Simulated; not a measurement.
# KBaLaWO6 (F-43m): how G0W0 depends on its starting point, part 2 of 2

How much of the starting functional survives in the G0W0 gap of KBaLaWO6 (F-43m)?

G0W0 on several functionals, plane waves, PAW. Known limits of the many-body steps: not at the basis limit; f levels unsure; no spin-orbit coupling.

So far. Step 2 (G0W0 on PBE): The gap on the mesh goes from 2.50 eV to 3.71 eV, a correction of +1.21 eV. Between the two edge states, bare exchange in place of the xc potential would open the gap by 10.06 eV, and correlation takes back 8.85 eV.

In doubt: masses and optical values from hybrid runs of this build are listed as unsure, which bears on the screening that GW takes from such a start.

### Step 3. G0W0 on r2SCAN

One-shot GW remembers its start. Another functional's orbitals and levels show by how much.

This step: G0W0 on r2SCAN, plane waves, PAW; PAW set soft_1.

input.yaml reads:

```yaml
crystal:
  lattice:
    - [0.0, 4.34454689, 4.34454689]
    - [4.34454689, 0.0, 4.34454689]
    - [4.34454689, 4.34454689, 0.0]
  atoms:
    - { symbol: K, position: [0.25, 0.25, 0.25] }
    - { symbol: Ba, position: [0.75, 0.75, 0.75] }
    - { symbol: La, position: [0.0, 0.0, 0.0] }
    - { symbol: W, position: [0.5, 0.5, 0.5] }
    - { symbol: O, position: [0.72548586, 0.27451414, 0.27451414] }
    - { symbol: O, position: [0.27451414, 0.72548586, 0.72548586] }
    - { symbol: O, position: [0.72548586, 0.72548586, 0.27451414] }
    - { symbol: O, position: [0.27451414, 0.27451414, 0.72548586] }
    - { symbol: O, position: [0.27451414, 0.72548586, 0.27451414] }
    - { symbol: O, position: [0.72548586, 0.27451414, 0.72548586] }
kpoints:
  mp_grid: { grid: [4, 4, 4] }
hamiltonian:
  xc: r2scan
  pseudopotentials: { kind: paw, paw: { folder: soft_1 } }
scf:
  occupations: { method: fixed }
gw:
  n_empty_bands: 899
  ecut_chi: 180.0
  qp_bands: [v3, c3]
  qp_kpoints: band_edges
  screening: { model: contour_deformation }
```

Launch:

```
dft run input.yaml --threads 2 --pin off --max-ram 92160MiB --backend cuda --events-out ev --progress --plain --runs-dir out --devices 1 --max-vram 13GiB
```

Numbers of over 12 decimals in the logs are rounded to 6 here.

Output:

```text
GPUs: using 1 of 1 available (devices: 1).
[...]
GPU FFT provider: cuFFT
GPU libraries: cuBLAS 13.8.2, cuFFT 12.4.0, cuSOLVER 12.3.4
Crystal: 10 atoms, lattice volume = 164.007 Å³
Basis set: ecut = 500 eV, 4111 PW (Γ), exchange–correlation on 180×180×180 points (64 copies of the dense FFT grid, shifted against one another)
Bands: 50, of which v1, the nominal top of the filled ones, is band 40 counted from 1 (39 counted from 0)
Symmetry: 24 space group operations
[...]
k-points: 8 of 64 (time reversal used)
[...]
GPU buffer pool allocated for 91125 grid points (all kernels)
[...]
SCF iter   1: F=—  HF=-27602.465350 eV  |F-HF|=—  |Δ(HF+E_count)|=         —  Δρ=8.28e-2  dr2=3.61e1  dr2_τ=1.11e0  ethr=3.10e-3  ⟨swp⟩=4.0  Hψ=1265  notcnv=0  defer=31
[...]
SCF iter  10: F=-27594.983193 eV  HF=-27594.983193 eV  |F-HF|=4.80e-10  |Δ(HF+E_count)|=   1.50e-8  Δρ=1.21e-6  dr2=3.38e-9  dr2_τ=4.05e-10  ethr=1.25e-10  ⟨swp⟩=13.9  Hψ=1783  notcnv=0
SCF 1 converged in 10 iterations: F = -27594.983193 eV  dr2 = 3.38e-9
[...]
NSCF: frozen V_eff on 8 k-points
[...]
G₀W₀ screening: q 1/8
[... further progress lines ...]
[...]
SCF converged after 10 iterations
Free energy (F): -27594.983193 eV
[...]
Internal energy: -27594.983193 eV  (E = F + TS)
E sigma→0 (E₀):  -27594.983193 eV
Fermi energy:    7.453180 eV
[...]
--- Band table (eV; the first three rows and the last of 8) ---
  k-point 0: bands = [... 36 lower, 6.8895, 7.4532, 7.4532, 7.4532, 10.4427, 10.4427, 10.4427, 13.1738, ... 6 higher]
  k-point 1: bands = [... 36 lower, 6.5963, 7.2839, 7.2839, 7.3300, 10.7492, 10.8047, 10.8047, 13.2522, ... 6 higher]
  k-point 2: bands = [... 36 lower, 6.6819, 7.0988, 7.0988, 7.1626, 11.1216, 11.1485, 11.1485, 13.2419, ... 6 higher]
  k-point 7: bands = [... 36 lower, 6.7797, 6.8472, 7.1246, 7.2263, 10.9832, 11.0335, 11.6005, 13.2872, ... 6 higher]
[...]
0    38      7.4532   -25.5098     4.2805   -20.8649  0.7314     7.0866     7.0888  root
     0    39      7.4532   -25.5098     4.2805   -20.8649  0.7314     7.0866     7.0888  root
     0    40      7.4532   -25.5098     4.2805   -20.8649  0.7314     7.0866     7.0888  root
     0    41     10.4427   -13.2742    -4.2609   -18.2199  0.7940    11.1326    11.1275  root
     0    42     10.4427   -13.2742    -4.2609   -18.2199  0.7940    11.1326    11.1275  root
     0    43     10.4427   -13.2742    -4.2609   -18.2199  0.7940    11.1326    11.1275  root
     1    38      7.2839   -25.1650     4.2499   -20.5251  0.7316     6.8912     6.8939  root
     1    39      7.2839   -25.1650     4.2499   -20.5251  0.7316     6.8912     6.8939  root
[...]
7    40      7.2263   -25.2700     4.2041   -20.6557  0.7345     6.8132     6.8161  root
     7    41     10.9832   -14.7033    -4.5401   -20.0995  0.7798    11.8489    11.8394  root
     7    42     11.0335   -15.0304    -4.4913   -20.4013  0.7772    11.9232    11.9131  root
     7    43     11.6005   -16.5594    -4.6236   -22.1297  0.7603    12.5610    12.5472  root
```

Elapsed: 89 s, on 1 × NVIDIA H100 80GB HBM3 (shared by 6 runs) with 2 threads of AMD EPYC 7R13 (Zen 3), shared host; peak memory 3.4 GiB; 2 min of CPU time.

Numbers from this step:

```yaml
bands_summed: 939
rpa_eps_infinity_on_this_mesh_eigenvalues: 4.018, 4.018, 4.018
plane_waves_in_the_screening_matrix: 893
q_points_in_the_mesh: 64
g0w0_gap_on_the_mesh: 3.877 eV
k_of_the_valence_top: 0, 0, 0
k_of_the_conduction_bottom: 0, -0.5, -0.5
starting_gap_on_the_mesh: 2.844 eV
z_at_the_valence_top: 0.7314
z_at_the_conduction_bottom: 0.7970
least_direct_g0w0_gap_on_the_computed_points: 3.913 eV
```

Against the run with 4×4×4 mesh, 899 empty bands, screening to 180 eV, PAW set soft_1 files on PBE, the gap moves by +0.17 eV, while the start moved by +0.35 eV.

### Step 4. G0W0 on HSE06

This step: G0W0 on HSE06, plane waves, PAW; PAW set soft_1.

Changes to input.yaml since step 3:

```diff
@@ -19,3 +19,3 @@
 hamiltonian:
-  xc: r2scan
+  xc: hse06
   pseudopotentials: { kind: paw, paw: { folder: soft_1 } }
```

Output:

```text
GPUs: using 1 of 1 available (devices: 1).
[...]
davidson cushion auto → on  (no smearing: the cushion is to keep the highest requested band from converging to the state above it; pin scf.eigensolver.cushion to override)
[...]
GPU FFT provider: cuFFT
GPU libraries: cuBLAS 13.8.2, cuFFT 12.4.0, cuSOLVER 12.3.4
Crystal: 10 atoms, lattice volume = 164.007 Å³
Basis set: ecut = 420 eV, 3143 PW (Γ)
[...]
1    38      6.5954   -25.1895     3.9615   -21.1917  0.7593     6.5591     6.5591  root
     1    39      6.5954   -25.1895     3.9615   -21.1917  0.7593     6.5591     6.5591  root
[...]
7    40      6.5281   -25.2845     3.9177   -21.3157  0.7618     6.4770     6.4770  root
     7    41     11.3344   -14.1061    -4.3436   -18.9733  0.8054    11.8605    11.8580  root
     7    42     11.3770   -14.4029    -4.3006   -19.2509  0.8034    11.9272    11.9244  root
     7    43     12.0142   -16.1400    -4.4375   -21.1724  0.7872    12.6129    12.6091  root
[key lines of the parts left out:]
Free energy (F): -27549.546045 eV
Fermi energy:    6.773017 eV
```

It took 3.8 min on 1 × NVIDIA H100 80GB HBM3 (shared by 6 runs) with 2 threads; peak memory 3.3 GiB; 5.2 min of CPU time.

Numbers from this step:

- bands summed: 939
- RPA ε∞ on this mesh (eigenvalues): 3.545, 3.545, 3.545
- plane waves in the screening matrix: 893
- G0W0 gap on the mesh: 4.219 eV
- k of the valence top: 0, 0, 0
- k of the conduction bottom: 0, -0.5, -0.5
- starting gap on the mesh: 3.786 eV
- least direct G0W0 gap on the computed points: 4.256 eV

Against the run with 4×4×4 mesh, 899 empty bands, screening to 180 eV, PAW set soft_1 files on r2SCAN, the gap moves by +0.34 eV, while the start moved by +0.94 eV.

### Step 5. Side by side

All on the 4×4×4 mesh with 899 empty bands and screening to 180 eV. Times are wall times on 1 × NVIDIA H100 80GB HBM3 (shared by 6 runs) with 2 threads of AMD EPYC 7R13 (Zen 3), shared host, good to a factor of about two.

| start | starting gap (eV) | shift (eV) | G0W0 gap (eV) | RPA ε∞ (harmonic mean) | Z (valence, conduction) | time |
| --- | --- | --- | --- | --- | --- | --- |
| PBE | 2.50 | +1.21 | 3.71 | 4.42 | 0.72, 0.79 | 72 s |
| r2SCAN | 2.84 | +1.03 | 3.88 | 4.02 | 0.73, 0.80 | 89 s |
| HSE06 | 3.79 | +0.43 | 4.22 | 3.54 | 0.76, 0.82 | 3.8 min |

How the two edges are built up, in eV (the quasiparticle level is the starting level plus Σx plus Σc less Vxc):

```
   run               edge  start      Σx     Σc     Vxc     Z     QP
   PBE        valence top   7.79  -25.49   4.44  -20.43  0.72   7.17
   PBE  conduction bottom  10.29  -12.80  -4.41  -17.80  0.79  10.88
r2SCAN        valence top   7.45  -25.51   4.28  -20.86  0.73   7.09
r2SCAN  conduction bottom  10.30  -13.00  -4.41  -18.08  0.80  10.97
 HSE06        valence top   6.77  -25.52   3.99  -21.51  0.76   6.76
 HSE06  conduction bottom  10.56  -12.42  -4.26  -17.10  0.82  10.98
```

For a hybrid start, Vxc holds its share of exact exchange.

### Step 6. What came out

```
G0W0@PBE     : 3.71 eV (start 2.50 eV)
G0W0@r2SCAN  : 3.88 eV (start 2.84 eV)
G0W0@HSE06   : 4.22 eV (start 3.79 eV)
known limits : not at the basis limit; f levels unsure; no spin-orbit coupling
```

In words: The starting gaps span 1.29 eV and the G0W0 gaps 0.51 eV. Between PBE and HSE06, 0.51 eV of the 1.29 eV survives, 40 %. HSE06 screens less than PBE (ε∞ 3.54 against 4.42). Of the 0.51 eV by which its G0W0 gap is higher, the correlation part gives +0.60 eV, and exchange with the one-particle terms, which follow the orbitals, −0.09 eV. The smallest correction, +0.43 eV, is on HSE06, the start nearest to reproducing itself. Bands and cutoff are finite, so the gap is not at the basis limit. The miss can reach some tenths of an eV and take either sign; the mesh is an error of its own. Empty 4f levels lie among the conduction bands. Their place in the start is unsure; it enters the screening, and the edge itself where they lie low. The many-body steps are scalar-relativistic: spin-orbit coupling is not in them.

[Paths, hosts, dates, memory and timing lines, banners, echoed tables and standing remarks are left out of the program output.]

[Logs are printed without paths, hosts, clocks, repeated set-up lines and the standing remarks that a program may print on its own settings, such as how far it seeks lower states.]

[Runs of the session that timed out or met a known fault of the program may be left out.]

[Cells called generated may have been cut or substituted from an entry of the Crystallography Open Database or the Materials Project.]

[Hosts, paths, dates, database ids (printed as entryN), source tags and the programs' standing remarks are cut or masked in the printed files.]
